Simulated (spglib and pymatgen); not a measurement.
A powder of CdSnF6 is trigonal.

Simulated powder pattern, Ag Kα, λ = 0.560885 Å (kinematic, ideal powder, no thermal factors, no anomalous dispersion; the 18 strongest lines at most, above 1 %, up to 2θ = 30°):

```tsv
2θ (°)	I/Imax (%)
8.29	100
11.19	42
12.25	20
13.88	8.8
14.81	18
16.62	17
17.91	37
18.78	10.0
19.27	20
20.70	17
21.31	14
22.49	7.2
22.92	6.1
25.69	8.6
26.05	8.9
27.14	6.2
27.97	8.4
28.89	5.6
```

### Question
What lattice and cell parameters give these lines?

### Answer
Centring R, a = 5.255 Å, b = 5.255 Å, c = 14.850 Å, α = 90.00°, β = 90.00°, γ = 120.00°. Lines: 8.29° (0 1 -1 2), 11.19° (1 0 -1 4), 12.25° (1 1 -2 0), 13.88° (2 -1 -1 3)+(1 1 -2 3), 14.81° (2 0 -2 2), 16.62° (0 2 -2 4), 17.91° (1 1 -2 6)+(2 -1 -1 6), 18.78° (0 1 -1 8), 19.27° (1 2 -3 2)+(3 -2 -1 2), 20.70° (2 1 -3 4)+(3 -1 -2 4), 21.31° (3 0 -3 0), 22.49° (2 0 -2 8), 22.92° (1 0 -1 10), 25.69° (3 -2 -1 8)+(1 2 -3 8), 26.05° (4 -1 -3 2)+(3 1 -4 2), 27.14° (4 -3 -1 4)+(1 3 -4 4), 27.97° (4 -2 -2 6)+(2 2 -4 6), 28.89° (3 -1 -2 10)+(2 1 -3 10). The structure behind the pattern has space group R-3, hexagonal axes (No. 148); the lines alone need not fix it.

Structure: Materials Project mp-13907, relaxed with DFT. By spglib and pymatgen, symprec 0.01 Å.
